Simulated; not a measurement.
DFT, PBE, plane waves, the program's default PAW files: CsCrO3F (from the phase in space group 9, mp-1225991) (O6F2Cr2Cs2), 12 atoms, spin-polarised from a ferromagnetic start (4 μB on Cr), ending non-magnetic. Basis and mesh were picked for this test and aren't claimed converged.

```
Property                                                                Result
---------------------------------------  -------------------------------------
cell                                     5.89, 5.89, 8.55 Å; 109.4, 109.4, 90°
task                                                              single point
k mesh                                                                   4×4×4
hamiltonian.xc                                                             pbe
kind of files                                                              paw
scf.occupations.method                                             fermi_dirac
scf.occupations.width                                                  0.05 eV
output.forces                                                             true
magnetization.spin_polarized                                              true
binding of workers (--pin)                                                 off
k-point pools (--kpoint-pools)                                               1
memory maximum (--max-ram)                                                8GiB
accuracy                                                      medium (default)
basis.precision                                                 auto (default)
basis.xc_grid                                                      2 (default)
scf.eigensolver.kind                                            auto (default)
scf.convergence.dr2_threshold                                  1e-07 (default)
scf.lower_state_search                                         light (default)
k-points after symmetry (for each spin)                                     24
bands at the start                                                          64
electrons                                                                   96
plane waves at Γ                                                          5101
cutoff (eV)                                                                420
FFT grid                                                              40×40×60
symmetry operations                                                          2
```

One run each.

All on 4 threads. Base settings, kept where nothing else is said: scf.mixing.algorithm = auto (default), scf.mixing.preconditioner = auto (default), scf.algorithm = auto (default) (scf.mixing.beta, scf.mixing.ndim, scf.mixing.q_tf, scf.mixing.beta_mag not set). The settings tried:
- scf.mixing.algorithm = broyden, scf.mixing.beta = 1
- scf.mixing.algorithm = broyden, scf.mixing.beta_mag = 0.3
- scf.mixing.algorithm = broyden, scf.mixing.preconditioner = kerker, scf.mixing.q_tf = 1.5 1/Å
- scf.mixing.algorithm = broyden, scf.mixing.beta_mag = 2
- scf.mixing.preconditioner = none
- scf.mixing.preconditioner = ldos
- scf.mixing.algorithm = anderson
- scf.mixing.ndim = 4
- the base settings
- scf.mixing.algorithm = broyden, scf.mixing.beta = 0.7
- scf.mixing.preconditioner = resta
- scf.mixing.ndim = 16
- scf.mixing.algorithm = broyden, scf.mixing.preconditioner = kerker
- scf.mixing.algorithm = broyden, scf.mixing.beta = 0.1
- scf.mixing.algorithm = broyden
- scf.mixing.algorithm = broyden, scf.mixing.beta = 0.3
- scf.mixing.algorithm = anderson, scf.mixing.ndim = 16
- scf.mixing.algorithm = msr1
- scf.mixing.preconditioner = kerker_dos
- scf.mixing.preconditioner = kerker
- scf.mixing.algorithm = broyden, scf.mixing.preconditioner = none
- scf.mixing.algorithm = anderson, scf.mixing.ndim = 1
- scf.mixing.algorithm = broyden, scf.mixing.preconditioner = kerker, scf.mixing.q_tf = 0.5 1/Å
- scf.mixing.algorithm = anderson, scf.mixing.ndim = 4
- scf.algorithm = direct_min
- scf.mixing.preconditioner = local_kerker

**Question.** Which settings need the fewest SCF iterations (all cycles of the run, searches included), which the most, and do any fail to converge?

**Answer.** Fewest SCF iterations (all cycles of the run, searches included), with those close behind: the base settings (15); scf.mixing.algorithm = msr1 (15); scf.mixing.preconditioner = resta (15); scf.mixing.ndim = 16 (15); scf.algorithm = direct_min (15); scf.mixing.preconditioner = local_kerker (16); scf.mixing.algorithm = broyden, scf.mixing.beta = 0.7 (16); scf.mixing.algorithm = broyden, scf.mixing.beta = 1 (16); scf.mixing.algorithm = anderson, scf.mixing.ndim = 16 (18); scf.mixing.algorithm = broyden, scf.mixing.preconditioner = kerker, scf.mixing.q_tf = 1.5 1/Å (18). Most among those that reach the base run's result: scf.mixing.algorithm = anderson, scf.mixing.ndim = 1 (57). All converged.

| setting | SCF iterations (all cycles of the run, searches included) | applications of H to a band | end |
|---|---|---|---|
| the base settings | 15 | 87536 | converged |
| scf.mixing.algorithm = msr1 | 15 | 87536 | converged |
| scf.mixing.preconditioner = resta | 15 | 87536 | converged |
| scf.mixing.ndim = 16 | 15 | 87993 | converged |
| scf.algorithm = direct_min | 15 | 331043 | converged |
| scf.mixing.preconditioner = local_kerker | 16 | 91524 | converged |
| scf.mixing.algorithm = broyden, scf.mixing.beta = 0.7 | 16 | 98287 | converged |
| scf.mixing.algorithm = broyden, scf.mixing.beta = 1 | 16 | 101136 | converged |
| scf.mixing.algorithm = anderson, scf.mixing.ndim = 16 | 18 | 106038 | converged |
| scf.mixing.algorithm = broyden, scf.mixing.preconditioner = kerker, scf.mixing.q_tf = 1.5 1/Å | 18 | 106442 | converged |
| scf.mixing.algorithm = broyden | 19 | 103605 | converged |
| scf.mixing.algorithm = anderson | 19 | 109919 | converged |
| scf.mixing.preconditioner = none | 19 | 107116 | converged |
| scf.mixing.preconditioner = kerker_dos | 19 | 107116 | converged |
| scf.mixing.preconditioner = ldos | 19 | 107150 | converged |
| scf.mixing.algorithm = broyden, scf.mixing.beta = 0.3 | 19 | 103605 | converged |
| scf.mixing.algorithm = broyden, scf.mixing.beta_mag = 0.3 | 19 | 103605 | converged |
| scf.mixing.algorithm = broyden, scf.mixing.beta_mag = 2 | 19 | 103605 | converged |
| scf.mixing.preconditioner = kerker | 20 | 106138 | converged |
| scf.mixing.algorithm = broyden, scf.mixing.preconditioner = none | 20 | 113814 | converged |
| scf.mixing.ndim = 4 | 20 | 109045 | converged |
| scf.mixing.algorithm = broyden, scf.mixing.preconditioner = kerker, scf.mixing.q_tf = 0.5 1/Å | 20 | 116044 | converged |
| scf.mixing.algorithm = anderson, scf.mixing.ndim = 4 | 21 | 122152 | converged |
| scf.mixing.algorithm = broyden, scf.mixing.preconditioner = kerker | 23 | 120449 | converged |
| scf.mixing.algorithm = broyden, scf.mixing.beta = 0.1 | 28 | 141922 | converged |
| scf.mixing.algorithm = anderson, scf.mixing.ndim = 1 | 57 | 223002 | converged |

An iteration's cost differs between solvers, so these counts don't give the time.

Keys are those of the program.
